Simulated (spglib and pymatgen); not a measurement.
```cif
data_H8Li8Rh2
_chemical_formula_sum 'Li8 H8 Rh2'
_space_group_name_H-M_alt 'I4/m'
_space_group_IT_number 87
_space_group_name_Hall '-I 4'
_cell_length_a 6.21958
_cell_length_b 6.21958
_cell_length_c 4.08886
_cell_angle_alpha 90.000
_cell_angle_beta 90.000
_cell_angle_gamma 90.000
loop_
_atom_site_label
_atom_site_type_symbol
_atom_site_symmetry_multiplicity
_atom_site_Wyckoff_symbol
_atom_site_fract_x
_atom_site_fract_y
_atom_site_fract_z
_atom_site_occupancy
Li1 Li 8 h 0.22046 0.38575 0.00000 1
H1 H 8 h 0.26512 0.06629 0.00000 1
Rh1 Rh 2 a 0.00000 0.00000 0.00000 1
```

**Question.** Compute the powder pattern for Ag Kα radiation (λ = 0.560885 Å).

**Answer.** Simulated powder pattern, Ag Kα, λ = 0.560885 Å (kinematic, ideal powder, no thermal factors, no anomalous dispersion; the 30 strongest lines at most, above 1 %, up to 2θ = 30°):

| 2θ (°) | d (Å) | I/Imax (%) | hkl |
|---|---|---|---|
| 7.31 | 4.398 | 89 | (110) |
| 9.42 | 3.417 | 100 | (101) |
| 10.35 | 3.110 | 35 | (200) |
| 14.01 | 2.300 | 83 | (121)+(211) |
| 14.65 | 2.199 | 15 | (220) |
| 15.77 | 2.044 | 11 | (002) |
| 16.40 | 1.967 | 28 | (310)+(130) |
| 17.40 | 1.854 | 19 | (112) |
| 17.45 | 1.849 | 21 | (301) |
| 18.90 | 1.708 | 13 | (202) |
| 20.33 | 1.589 | 23 | (231)+(321) |
| 20.78 | 1.555 | 5.9 | (400) |
| 21.59 | 1.497 | 9.6 | (222) |
| 22.06 | 1.466 | 4.5 | (330) |
| 22.82 | 1.417 | 20 | (312)+(132) |
| 22.86 | 1.415 | 16 | (411)+(141) |
| 23.27 | 1.391 | 10 | (240)+(420) |
| 24.32 | 1.331 | 6.7 | (103) |
| 26.19 | 1.238 | 5.7 | (402) |
| 26.49 | 1.224 | 13 | (123)+(213) |
| 26.58 | 1.220 | 5.0 | (150)+(510) |
| 27.23 | 1.191 | 4.6 | (332) |
| 27.26 | 1.190 | 19 | (501)+(431) |
| 28.23 | 1.150 | 11 | (242)+(422) |
| 28.51 | 1.139 | 4.5 | (303) |
| 29.23 | 1.111 | 7.1 | (521)+(251) |
| 29.56 | 1.099 | 1.5 | (440) |

Structure: Materials Project mp-27797, relaxed with DFT. (spglib and pymatgen; tolerance 0.01 Å.)
